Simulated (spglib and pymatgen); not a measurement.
Space group Ia-3 (No. 206); a = 10.0887 Å, b = 10.0887 Å, c = 10.0887 Å, α = 90.00°, β = 90.00°, γ = 90.00°

```
atom  site  symmetry       x       y       z
----  ----  --------  ------  ------  ------
Pt      8a      .-3.  0.0000  0.0000  0.0000
O      16c       .3.  0.2162  0.2162  0.2162
F      48e         1  0.0581  0.4036  0.1492
```

Primitive lattice vectors (Å):
```
-5.0443   5.0443   5.0443
 5.0443  -5.0443   5.0443
 5.0443   5.0443  -5.0443
```

Question: Give the reciprocal lattice vectors (with 2π) and the volume of the Brillouin zone.

Answer: rows in 1/Å:
```
0.0000  0.6228  0.6228
0.6228  0.0000  0.6228
0.6228  0.6228  0.0000
```

Zone volume 0.4831 Å⁻³.

Question: How many irreducible k-points remain of a Γ-centred 6×6×6 mesh, with time reversal?

Answer: 18 of 216.

Question: Which high-symmetry points and path would a band plot use?

Answer: One answer among several that fit: the path of Hinuma et al. (seekpath, lattice type cI1): Γ–H, H–N, N–Γ, Γ–P, P–H, P–N.

```csv
point,k1,k2,k3
Γ,0.0000,0.0000,0.0000
H,0.5000,-0.5000,0.5000
N,0.0000,0.0000,0.5000
P,0.2500,0.2500,0.2500
```

Structure: Materials Project mp-541474, relaxed with DFT. Worked out with spglib and pymatgen to 0.01 Å.
